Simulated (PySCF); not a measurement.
Gas-phase reaction: 4 SnHCl3 → SnH2 + 3 SnCl4 + 2 H

Energies from PySCF, thermal terms from the rigid-rotor harmonic-oscillator model, ideal gas at 1 bar. † marks an energy on the PBE0/def2-TZVP geometry and frequencies; other levels use their own. Open shells (unrestricted): H (multiplicity 2); the rest are closed-shell singlets. B3LYP is the form with VWN-RPA correlation. Sn: scalar-relativistic def2 core potential, no spin-orbit coupling. SnHCl3, SnH2: computed as isolated molecules; such fragments, hydroxides, amides, oligomers or adducts are transient or little studied in the gas.

BLYP/def2-TZVP† gives ΔH°(298 K) = 530 kJ.

**Question.** What do B3LYP/def2-TZVP†, PBE/def2-SVP, PBE0/def2-TZVP give?

**Answer.** B3LYP/def2-TZVP†: 550 kJ; PBE/def2-SVP: 528 kJ; PBE0/def2-TZVP: 547 kJ. For scale, ΔH°(298 K) is 530 kJ at this level, 557 kJ at ωB97M-V/def2-TZVP†, and runs from 463 to 607 kJ over the 18 levels computed.
